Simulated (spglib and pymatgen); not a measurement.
# LiVO$_{3}$: a form to analyse

The cell below is in an arbitrary setting: basis, origin, orientation and order of atoms are not standard.

```yaml
crystal:
  lattice:
    - [2.98466, -4.16354, 5.42540]
    - [-2.14667, 0.00000, 5.42540]
    - [-2.14667, -8.32707, 5.42540]
  atoms:
    - { symbol: Li, position: [0.17334, 0.97569, 0.10252] }
    - { symbol: Li, position: [0.17334, 0.61838, 0.45983] }
    - { symbol: Li, position: [0.17334, 0.67212, 0.90609] }
    - { symbol: Li, position: [0.17334, 0.31481, 0.26340] }
    - { symbol: O, position: [0.39392, 0.30886, 0.96111] }
    - { symbol: O, position: [0.46772, 0.44924, 0.50418] }
    - { symbol: O, position: [0.39392, 0.58574, 0.18423] }
    - { symbol: O, position: [0.95276, 0.70476, 0.18169] }
    - { symbol: O, position: [0.87762, 0.29489, 0.10602] }
    - { symbol: O, position: [0.87896, 0.84126, 0.86174] }
    - { symbol: O, position: [0.46906, 0.94521, 0.81030] }
    - { symbol: O, position: [0.87762, 0.34529, 0.55562] }
    - { symbol: O, position: [0.46906, 0.99561, 0.25990] }
    - { symbol: O, position: [0.46772, 0.88606, 0.56736] }
    - { symbol: O, position: [0.87896, 0.40444, 0.79856] }
    - { symbol: O, position: [0.95276, 0.98164, 0.40481] }
    - { symbol: V, position: [0.60428, 0.76081, 0.37232] }
    - { symbol: V, position: [0.60428, 0.07047, 0.56266] }
    - { symbol: V, position: [0.74240, 0.22003, 0.80326] }
    - { symbol: V, position: [0.74240, 0.52969, 0.99360] }
```

Problem. Find the space group, the conventional cell and the occupied Wyckoff positions.

Solution. Monoclinic, point group 2/m, Pearson symbol mS40; the primitive cell holds 20 atoms. Sites, in one of the equivalent choices of origin:

Space group C2/c (No. 15); a = 10.263 Å, b = 8.327 Å, c = 5.835 Å, α = γ = 90.00°, β = 111.59°

| atom | site | symmetry | x | y | z |
|---|---|---|---|---|---|
| Li | 4e | 2 | 0.0000 | 0.0804 | 0.7500 |
| Li | 4e | 2 | 0.0000 | 0.2769 | 0.2500 |
| V | 8f | 1 | 0.2845 | 0.0952 | 0.2641 |
| O | 8f | 1 | 0.3528 | 0.0316 | 0.5804 |
| O | 8f | 1 | 0.1103 | 0.1116 | 0.1623 |
| O | 8f | 1 | 0.3521 | 0.2752 | 0.2770 |

The structure is the DFT-relaxed one (GGA, GGA+U or r2SCAN) of Materials Project entry mp-19373. By spglib and pymatgen, symprec 0.01 Å.
